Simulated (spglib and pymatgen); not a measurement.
# LaNd3: a form to analyse

Data:

```cif
data_LaNd3
_chemical_formula_sum 'La1 Nd3'
_space_group_name_H-M_alt 'P 1'
_space_group_IT_number 1
_cell_length_a 6.40311
_cell_length_b 6.40311
_cell_length_c 6.40311
_cell_angle_alpha 131.502
_cell_angle_beta 131.502
_cell_angle_gamma 71.016
loop_
_space_group_symop_operation_xyz
  'x, y, z'
loop_
_atom_site_label
_atom_site_type_symbol
_atom_site_fract_x
_atom_site_fract_y
_atom_site_fract_z
_atom_site_occupancy
La1 La 0.00000 0.00000 0.00000 1
Nd1 Nd 0.75000 0.25000 0.50000 1
Nd2 Nd 0.25000 0.75000 0.50000 1
Nd3 Nd 0.50000 0.50000 0.00000 1
```

Problem. What is the symmetry of this crystal? Give space group, standard cell and sites.

Solution. Tetragonal, point group 4/mmm, Pearson symbol tI8; the primitive cell holds 4 atoms. Sites, in one of the equivalent choices of origin:

Space group I4/mmm (No. 139); a = 5.2595 Å, b = 5.2595 Å, c = 10.4247 Å, α = 90.00°, β = 90.00°, γ = 90.00°

```json
[
 {"atom": "La", "site": "2a", "symmetry": "4/mmm", "x": "0.0000", "y": "0.0000", "z": "0.0000"},
 {"atom": "Nd", "site": "4d", "symmetry": "-4m2", "x": "0.0000", "y": "0.5000", "z": "0.2500"},
 {"atom": "Nd", "site": "2b", "symmetry": "4/mmm", "x": "0.0000", "y": "0.0000", "z": "0.5000"}
]
```

Structure: Materials Project mp-1185124, relaxed with DFT. Worked out with spglib and pymatgen to 0.01 Å.
